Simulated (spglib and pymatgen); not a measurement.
Space group Cmcm (No. 63); a = 4.0620 Å, b = 15.0947 Å, c = 6.5021 Å, α = β = γ = 90.00°

| atom | site | symmetry | x | y | z |
|---|---|---|---|---|---|
| Ho | 4c | m2m | 0.0000 | 0.1195 | 0.2500 |
| Ga | 8f | m.. | 0.0000 | 0.3142 | 0.0517 |
| Ga | 4c | m2m | 0.0000 | 0.0707 | 0.7500 |
| Ga | 4b | 2/m.. | 0.0000 | 0.5000 | 0.0000 |
| Ni | 4c | m2m | 0.0000 | 0.2243 | 0.7500 |

Problem. Describe the stacking of atomic layers parallel to (001) and the surface mesh of an ideal cut.

Solution. Surface mesh 4.062 Å × 7.816 Å, angle 105.1°, area 30.66 Å². The stacking repeats (up to a lateral shift) every 6.502 Å. Layers (atoms within 0.1 Å grouped), per mesh:

```
layer  height (Å)     atoms  gap to next (Å)
-----  ----------  --------  ---------------
1            0.00  Ga Ho Ni             1.29
2            1.29        Ga             0.34
3            1.63        Ga             0.34
4            1.96        Ga             1.29
5            3.25  Ga Ho Ni             1.29
6            4.54        Ga             0.34
7            4.88        Ga             0.34
8            5.21        Ga             1.29
```

Structure: Materials Project mp-30645, relaxed with DFT. Worked out with spglib and pymatgen to 0.01 Å.
